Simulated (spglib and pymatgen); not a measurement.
## LiMgAlH₆ in P321

Space group P321 (No. 150); a = b = 8.000 Å, c = 4.374 Å, α = β = 90.00°, γ = 120.00°

```json
[
 {"atom": "Li", "site": "3f", "symmetry": ".2.", "x": "0.2958", "y": "0.2958", "z": "0.5000"},
 {"atom": "Mg", "site": "3e", "symmetry": ".2.", "x": "0.0000", "y": "0.3633", "z": "0.0000"},
 {"atom": "Al", "site": "1a", "symmetry": "32.", "x": "0.0000", "y": "0.0000", "z": "0.0000"},
 {"atom": "Al", "site": "2d", "symmetry": "3..", "x": "0.3333", "y": "0.6667", "z": "0.4969"},
 {"atom": "H", "site": "6g", "symmetry": "1", "x": "0.0943", "y": "0.2092", "z": "0.2207"},
 {"atom": "H", "site": "6g", "symmetry": "1", "x": "0.1260", "y": "0.5815", "z": "0.2706"},
 {"atom": "H", "site": "6g", "symmetry": "1", "x": "0.4587", "y": "0.2226", "z": "0.2764"}
]
```

Q: How many optical modes are there at Γ, of which symmetry, and which show in IR and Raman spectra?

A: Point group 32, 27 atoms in the primitive cell, 81 modes. Γ = 12A1 + 15A2 + 27E. Acoustic: A2 + E. IR active: 14A2 + 26E. Raman active: 12A1 + 26E. Silent: none. (Labels as in phonopy's character tables, standard setting.)

Q: Which tensor components does the point group allow?

A: 
```
Property                                                                                              Result
------------------------  ----------------------------------------------------------------------------------
Point group                                                                                               32
Centre of inversion                                                                                       no
Chiral (Sohncke) group                                                                                   yes
Spontaneous polarisation                                                                           forbidden
Dielectric tensor                                                      2 independent; non-zero ε11, ε22, ε33
Piezoelectric tensor                                         2 independent; non-zero d11, d12, d14, d25, d26
Elastic tensor            6 independent; non-zero C11, C12, C13, C14, C22, C23, C24, C33, C44, C55, C56, C66
```

(Cartesian frame: a along x, b in the xy plane; Voigt indices.)

The structure is the DFT-relaxed one (GGA, GGA+U or r2SCAN) of Materials Project entry mp-1193498. (spglib and pymatgen; tolerance 0.01 Å.)
